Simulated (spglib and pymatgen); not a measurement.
## LaGa$_{3}$Cu in I-4m2

Space group I-4m2 (No. 119); a = 4.2537 Å, b = 4.2537 Å, c = 10.5202 Å, α = 90.00°, β = 90.00°, γ = 90.00°

```json
[
 {"atom": "La", "site": "2a", "symmetry": "-4m2", "x": "0.0000", "y": "0.0000", "z": "0.0000"},
 {"atom": "Ga", "site": "4e", "symmetry": "2mm.", "x": "0.0000", "y": "0.0000", "z": "0.3800"},
 {"atom": "Ga", "site": "2c", "symmetry": "-4m2", "x": "0.0000", "y": "0.5000", "z": "0.2500"},
 {"atom": "Cu", "site": "2d", "symmetry": "-4m2", "x": "0.5000", "y": "0.0000", "z": "0.2500"}
]
```

The cell is strained by -3 % along [110]; perpendicular directions and fractional coordinates are kept.

Question: What space group results, and how do the sites split?

Answer: Orthorhombic, point group 222 (order 4, from 8), Pearson symbol oF20. Geometry alone; nothing is said of energy. Sites in one of the equivalent settings:

Space group F222 (No. 22); a = 5.835 Å, b = 6.016 Å, c = 10.520 Å, α = β = γ = 90.00°

| atom | site | symmetry | x | y | z |
|---|---|---|---|---|---|
| La | 4a | 222 | 0.0000 | 0.0000 | 0.0000 |
| Ga | 8g | ..2 | 0.0000 | 0.0000 | 0.3800 |
| Ga | 4c | 222 | 0.2500 | 0.2500 | 0.2500 |
| Cu | 4d | 222 | 0.7500 | 0.7500 | 0.7500 |

The structure is the DFT-relaxed one (GGA, GGA+U or r2SCAN) of Materials Project entry mp-1222853. (spglib and pymatgen; tolerance 0.01 Å.)
